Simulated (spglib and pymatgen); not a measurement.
Er6Co2Sn: a form to analyse

Space group Immm (No. 71); a = 9.4081 Å, b = 9.4678 Å, c = 9.7908 Å, α = 90.00°, β = 90.00°, γ = 90.00°

| atom | site | symmetry | x | y | z |
|---|---|---|---|---|---|
| Er | 8m | .m. | 0.1969 | 0.0000 | 0.1851 |
| Er | 8l | m.. | 0.0000 | 0.2856 | 0.2310 |
| Er | 8n | ..m | 0.2867 | 0.3150 | 0.0000 |
| Co | 4i | mm2 | 0.0000 | 0.0000 | 0.3892 |
| Co | 4g | m2m | 0.0000 | 0.1178 | 0.0000 |
| Sn | 2b | mmm | 0.5000 | 0.0000 | 0.0000 |
| Sn | 2d | mmm | 0.0000 | 0.5000 | 0.0000 |

Question: Compute the powder pattern for Cu Kα radiation (λ = 1.54184 Å).

Answer: Simulated powder pattern, Cu Kα, λ = 1.54184 Å (kinematic, ideal powder, no thermal factors, no anomalous dispersion; the 30 strongest lines at most, above 1 %, up to 2θ = 90°):

```csv
2θ (°),I/Imax (%),hkl
26.27,8.0,(202)
28.94,12,(013)
28.96,4.1,(103)
29.74,14,(031)
30.02,19,(310)
32.47,100,(222)
34.77,28,(213)
35.15,30,(132)
35.46,24,(231)
35.54,13,(321)
36.72,15,(004)
38.02,10,(040)
38.27,18,(400)
39.87,8.9,(303)
41.53,8.0,(024)
42.42,5.5,(042)
44.40,4.4,(323)
54.07,6.9,(404)
55.20,9.6,(035)
56.16,4.5,(053)
56.45,6.7,(503)
56.80,12,(350)
58.93,7.2,(325)
59.79,9.6,(253)
60.01,4.9,(206)
60.31,19,(532)
62.83,4.2,(154)
69.56,7.4,(354)
87.25,5.0,(282)
87.83,4.5,(822)
```

Structure: Materials Project mp-1213336, relaxed with DFT. By spglib and pymatgen, symprec 0.01 Å.
